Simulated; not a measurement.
Input (CCSD(T)/def2-SVPD):

Input for the program:
```yaml
crystal:
  periodic: [false, false, false]
  atoms:
    - {symbol: Pb, position_ang: [0.01867915, -0.00786748, 0.25330356]}
    - {symbol: F, position_ang: [0.74587560, 1.44027966, -1.17159474]}
    - {symbol: F, position_ang: [-0.91606341, -1.36859816, -1.13628212]}
basis:
  gaussian:
    orbitals: def2-SVPD
total_charge: -1
magnetization: {spin_polarized: true, initial_magnetization: 1}
correlation: {method: ccsd_t, electrons: outside_noble_gas}
output: {forces: true}
```

End of the output:

```
integrals: 0.11 GiB planned
863 factors; integrals over basis functions are off by at most 2.2e-4 eV
mean field: 0.31 GiB planned
mean field evaluation 1: about -10629.6454 eV, gradient 8.7e0 eV
mean field evaluation 2: about -10629.7449 eV, gradient 8.8e0 eV
mean field evaluation 4: about -10630.2932 eV, gradient 1.5e0 eV
mean field evaluation 8: about -10630.3178 eV, gradient 3.1e-1 eV
mean field evaluation 16: about -10630.3197 eV, gradient 4.1e-6 eV
mean field evaluation 32: about -10628.3702 eV, gradient 3.0e-1 eV
mean field evaluation 64: about -10627.8365 eV, gradient 2.6e0 eV
mean field -10630.31973304 eV, -390.6570446997 hartree, gradient 4.1e-6 eV, S^2 0.761529; 2 other end points of the search recorded, 0 dependent functions left out
determinant -10630.31973304 eV, -390.6570446997 hartree, with singles and doubles -10643.41651902 eV, -391.1383427073 hartree
determinant -10628.39225951 eV, -390.5862113538 hartree, with singles and doubles -10641.64055242 eV, -391.0730771386 hartree
determinant -10628.37299839 eV, -390.5855035210 hartree, with singles and doubles -10641.63381492 eV, -391.0728295397 hartree
11 core orbitals not correlated, not the lowest: weight in the atoms' cores, before any rotation towards them, 0.960 or more for the frozen orbitals, at most 0.032 for the correlated occupied ones
reference -10630.31973304 eV, -390.6570446997 hartree; 10, 9 occupied and 57, 58 virtual orbitals, 863 factors
densities: 0.52 GiB planned
second order -12.99490937 eV of doubles, -0.00000000 eV of singles
coupled cluster: 0.39 GiB planned
cycle   1  -13.09725653 eV  change   -4.7e-4 eV  update   9.6e-4
cycle   2  -13.09717001 eV  change    8.7e-5 eV  update   5.4e-4
cycle   3  -13.09686403 eV  change    3.1e-4 eV  update   3.7e-4
cycle   4  -13.09705433 eV  change   -1.9e-4 eV  update   7.7e-5
cycle   5  -13.09722069 eV  change   -1.7e-4 eV  update   3.6e-5
cycle   6  -13.09720202 eV  change    1.9e-5 eV  update   1.2e-5
cycle   7  -13.09719443 eV  change    7.6e-6 eV  update   5.9e-6
cycle   8  -13.09719146 eV  change    3.0e-6 eV  update   1.8e-6
cycle   9  -13.09719146 eV  change  -6.7e-11 eV  update   6.9e-7
perturbative correction -0.34556356 eV, -0.0126992267 hartree
the calculation of the forces begins
Total energy: -10643.76248806 eV, -391.1510568350 hartree
Atom 0 at     0.018679    -0.007867     0.253304 Å, force     0.049680    -0.020925     0.673704 eV/Å
Atom 1 at     0.745876     1.440280    -1.171595 Å, force     0.151133     0.307878    -0.340591 eV/Å
Atom 2 at    -0.916063    -1.368598    -1.136282 Å, force    -0.200813    -0.286953    -0.333113 eV/Å
Dipole moment:     0.072516    -0.030543     0.983372 e Å
```
